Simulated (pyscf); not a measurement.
Thermochemistry of product channels of `[OH][Ga]([F])[F]` on the singlet surface, in kJ/mol, from CCSD(T)/def2-TZVPP + ΔMP2(QZVPP) energies (ideal gas, 1 atm, RRHO with modes under 100 cm⁻¹ raised to 100, one conformer, R ln 2 for chiral ones without a mode under 150 cm⁻¹). Single points on ωB97X-D3(BJ)/def2-SVP structures (PySCF, gas phase). MP2 and CC: frozen core, UHF for open shells. ΔMP2 is the change of the MP2 total energy from the triple- to the quadruple-zeta basis.

| products | ΔE | ΔH(298 K) | ΔG(298 K) | ΔG(900 K) |
|---|---|---|---|---|
| `[O]=[Ga][F]` + `[FH]` | ? | +296.3 | +261.5 | ? |
| `[OH][Ga]` [singlet] + `[F][F]` | +708.2 | +700.8 | +659.8 | +579.6 |

Problem. Fill in the missing entries.

Solution. 
- `[O]=[Ga][F]` + `[FH]`, ΔE: +301.9
- `[O]=[Ga][F]` + `[FH]`, ΔG(900 K): +192.0

These are energies of the channels, which say nothing of barriers. The CCSD(T) − MP2 part came from the unnamed code, without density fitting, on the same reference. The frozen core leaves the outer d or s,p core shells of the metals and heavy elements correlated in the MP2 and CC values, and def2-TZVPP describes them poorly, which can shift differences by a few kcal/mol. Elements up to Kr have no core potential and no relativistic terms here.
